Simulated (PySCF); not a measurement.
Gas-phase reaction: 2 CH3NH2 + C2H2 (acetylene) = N2H2 + C4H10 (n-butane)

Method: PySCF energies plus ideal-gas RRHO corrections (1 bar). S°(298 K) at PBE0/def2-TZVP differs from the NASA 1993 table for C4H10 (n-butane) (-9 J/mol/K); whether the harmonic model or the table's entry is off was not settled. † marks an energy on the PBE0/def2-TZVP geometry and frequencies; other levels use their own. CCSD(T) freezes the core. 6-31G* has spherical d functions here. All species are closed-shell singlets. B3LYP is the form with VWN-RPA correlation. CCSD(T) isn't extrapolated to the basis-set limit. The harmonic model lacks anharmonicity and excited electronic states, which grow with temperature; levels with a mode under 35 cm⁻¹ are left out. Internal rotation in CH3NH2, C4H10 (n-butane) is treated as a harmonic vibration of one conformer, which makes the entropy rough.

ΔH° and ΔS° at 298 K: B3LYP/6-31G* -156 kJ, -163 J/K; B3LYP/def2-TZVP† -105 kJ, -163 J/K; BLYP/def2-TZVP† -96 kJ, -163 J/K; CCSD(T)/def2-SVP† -156 kJ, -163 J/K.

### Question
With the heat capacities included, give log10 K (1 bar) at 1200, 1400, 1800, 2000, 2500 K from B3LYP/6-31G*, B3LYP/def2-TZVP†, BLYP/def2-TZVP†, CCSD(T)/def2-SVP†.

### Answer
```
T (K)  B3LYP/6-31G*  B3LYP/def2-TZVP†  BLYP/def2-TZVP†  CCSD(T)/def2-SVP†
-----  ------------  ----------------  ---------------  -----------------
1200           -2.0              -4.1             -4.5               -1.9
1400           -3.0              -4.8             -5.1               -2.9
1800           -4.2              -5.6             -5.9               -4.1
2000           -4.6              -5.9             -6.1               -4.6
2500           -5.4              -6.4             -6.6               -5.3
```
